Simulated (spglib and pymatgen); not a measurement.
Space group P4₂/mnm (No. 136); a = 7.2044 Å, b = 7.2044 Å, c = 3.8761 Å, α = 90.00°, β = 90.00°, γ = 90.00°

```tsv
atom	site	symmetry	x	y	z
Er	2b	m.mm	0.0000	0.0000	0.5000
Fe	8i	m..	0.0922	0.3557	0.0000
Ge	4g	m.2m	0.2850	0.2850	0.5000
```

**Question.** List all atoms of the conventional cell.

**Answer.** 14 atoms, in fractional coordinates:

| atom | x | y | z |
|---|---|---|---|
| Er | 0.0000 | 0.0000 | 0.5000 |
| Er | 0.5000 | 0.5000 | 0.0000 |
| Fe | 0.0922 | 0.3557 | 0.0000 |
| Fe | 0.1443 | 0.5922 | 0.5000 |
| Fe | 0.3557 | 0.0922 | 0.0000 |
| Fe | 0.4078 | 0.8557 | 0.5000 |
| Fe | 0.5922 | 0.1443 | 0.5000 |
| Fe | 0.6443 | 0.9078 | 0.0000 |
| Fe | 0.8557 | 0.4078 | 0.5000 |
| Fe | 0.9078 | 0.6443 | 0.0000 |
| Ge | 0.2150 | 0.7850 | 0.0000 |
| Ge | 0.2850 | 0.2850 | 0.5000 |
| Ge | 0.7150 | 0.7150 | 0.5000 |
| Ge | 0.7850 | 0.2150 | 0.0000 |

Structure: Materials Project mp-3501, relaxed with DFT. Analysis: spglib and pymatgen, 0.01 Å.
